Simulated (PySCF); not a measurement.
Gas-phase reaction: 3 AlCl + 6 OH → AlCl₃ + 2 Al(OH)₃

Energies from PySCF, thermal terms from the rigid-rotor harmonic-oscillator model, ideal gas at 1 bar. † marks an energy on the PBE0/def2-TZVP geometry and frequencies; other levels use their own. 6-31G* has spherical d functions here. Open shells (unrestricted): OH (multiplicity 2, electronic degeneracy 4); the rest are closed-shell singlets. Spin-orbit splitting is ignored; it lowers the true energy and changes the entropy of OH. B3LYP is the form with VWN-RPA correlation. Al(OH)₃: computed as isolated molecules; such fragments, hydroxides, amides, oligomers or adducts are transient or little studied in the gas. The harmonic model lacks anharmonicity and excited electronic states, which grow with temperature; levels with a mode under 35 cm⁻¹ are left out.

ΔH° and ΔS° at 298 K: B3LYP/6-31G* -2408 kJ, -866 J/K; BLYP/def2-TZVP† -2466 kJ, -866 J/K; HF/6-31G* -1833 kJ, -875 J/K.

Q: With the heat capacities included, give log10 K (1 bar) at 500, 600, 1400, 1600, 2500 K from B3LYP/6-31G*, BLYP/def2-TZVP†, HF/6-31G*.

A: 
```json
[
 {"T (K)": "500", "B3LYP/6-31G*": "206.3", "BLYP/def2-TZVP†": "212.4", "HF/6-31G*": "145.8"},
 {"T (K)": "600", "B3LYP/6-31G*": "164.4", "BLYP/def2-TZVP†": "169.5", "HF/6-31G*": "113.9"},
 {"T (K)": "1400", "B3LYP/6-31G*": "45.4", "BLYP/def2-TZVP†": "47.6", "HF/6-31G*": "23.4"},
 {"T (K)": "1600", "B3LYP/6-31G*": "34.4", "BLYP/def2-TZVP†": "36.3", "HF/6-31G*": "15.1"},
 {"T (K)": "2500", "B3LYP/6-31G*": "7.0", "BLYP/def2-TZVP†": "8.2", "HF/6-31G*": "-5.6"}
]
```
